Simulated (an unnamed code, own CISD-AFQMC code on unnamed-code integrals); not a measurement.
H2GeOS, SMILES `[OH][Ge][SH]` (lower singlet; H–O–Ge–S torsion 0°, O–Ge–S–H torsion 180°) (charge 0, multiplicity 1). This singlet lies 2.44 eV below the relaxed triplet at the level frozen-core CCSD(T)/cc-pVTZ // B3LYP-D3(BJ)/def2-TZVP (unnamed code).

Cartesian coordinates (Å):
SMILES: [OH][Ge][SH]
```xyz
5

O     -1.7248    -0.0381     0.2263
Ge    -0.2005    -0.8368     0.7403
S      1.2496     0.4198    -0.5005
H     -1.6631     0.6889    -0.4042
H      2.3388    -0.2337    -0.0619
```
Charge 0, spin multiplicity 1.

Frozen-core correlation energies in cc-pVDZ at a geometry from B3LYP-D3(BJ)/def2-TZVP, on an HF energy of -2548.94595 Ha (<S^2> = 0.00). Wave-function levels are from the unnamed code, the walk from an own CISD-AFQMC code on the unnamed code integrals (time step 0.005/Ha, trial state from CCSD amplitudes, largest double 0.06).

| level | correlation energy (mHa) |
|---|---|
| MP2 | -418.3 |
| CCSD | -447.2 |
| CCSD(T) | -460.8 |

### Question
What correlation energy does phaseless AFQMC give, and where does it lie among these levels?

### Answer
-462.8 ± 0.4 mHa (one standard error). AFQMC minus each level: MP2 -44.5 mHa, CCSD -15.6 mHa, CCSD(T) -2.0 mHa.
